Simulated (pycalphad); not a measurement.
Source of the numbers: pycalphad with the COST 507 light-alloy database (1999); pressure 1 atm. The data set is of 1999 and partly superseded. Diffusion is slow at the low end, where real alloys seldom reach equilibrium.

Task: How does the equilibrium phase assembly of Zn-1.233Mg (wt.%) change on cooling from 577 °C to 27 °C?

Result: 
| T (°C) | phases above | phases below |
|---|---|---|
| 398.9 | liquid | hcp (Zn) + liquid |
| 367.2 | hcp (Zn) + liquid | hcp (Zn) + MG2ZN11 |
Changes were sought between steps of 10 K, so a narrower field can be missed.

Database names, with the compositions (at.%) that they take in these runs: MG2ZN11: Zn 85 Mg 15.
